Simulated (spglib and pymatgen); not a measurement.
Film: HfAsRu, P-62m (No. 189), a = b = 6.5492 Å, c = 3.8883 Å, α = β = 90.00°, γ = 120.00°.

Substrate: ZnO, P6₃mc (No. 186), a = b = 3.2373 Å, c = 5.2221 Å, α = β = 90.00°, γ = 120.00°; face (110).

Task: How well do low-index faces of HfAsRu match ZnO (110)? Give a small common cell within about 3 % in length and 1 % in angle.

Result: Several could match; the one computed here: lattice matching after Zur and McGill, cells up to 250 Å², about 3 % in length and 1 % in angle, strain as put on the film; geometry alone, chemistry at the interface ignored.

```tsv
film face	film meshes	substrate meshes	area (Å²)	side 1 (Å)	side 2 (Å)	angle (°)	strain 1 (%)	strain 2 (%)
(001)	none	–	–	–	–	–	–	–
(100)	7	6	175.7	7.66	22.99	85.9	+0.6	-1.9
(110)	4	6	175.7	11.21	15.67	90.0	-1.1	+0.7
(101)	none	–	–	–	–	–	–	–
```

ZnO: Coordinates from mp-2133 of the Materials Project (computed, not measured).

Coordinates from mp-1079079 of the Materials Project (computed, not measured). Worked out with spglib and pymatgen to 0.01 Å.
